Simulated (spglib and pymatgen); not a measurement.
# Al$_{2}$B$_{2}$Ru$_{3}$ in Cmmm

Space group Cmmm (No. 65); a = 3.039 Å, b = 17.826 Å, c = 2.943 Å, α = β = γ = 90.00°

```json
[
 {"atom": "Al", "site": "4j", "symmetry": "m2m", "x": "0.5000", "y": "0.0790", "z": "0.5000"},
 {"atom": "B", "site": "4j", "symmetry": "m2m", "x": "0.5000", "y": "0.2224", "z": "0.5000"},
 {"atom": "Ru", "site": "4i", "symmetry": "m2m", "x": "0.0000", "y": "0.1750", "z": "0.0000"},
 {"atom": "Ru", "site": "2a", "symmetry": "mmm", "x": "0.0000", "y": "0.0000", "z": "0.0000"}
]
```

Q: Decompose the zone-centre vibrations into irreducible representations and say which are IR or Raman active.

A: Point group mmm, 7 atoms in the primitive cell, 21 modes. Γ = 3Ag + 3B1g + 3B3g + 4B1u + 4B2u + 4B3u. Acoustic: B1u + B2u + B3u. IR active: 3B1u + 3B2u + 3B3u. Raman active: 3Ag + 3B1g + 3B3g. Silent: none. (Labels as in phonopy's character tables, standard setting.)

Structure: Materials Project mp-29674, relaxed with DFT. Worked out with spglib and pymatgen to 0.01 Å.
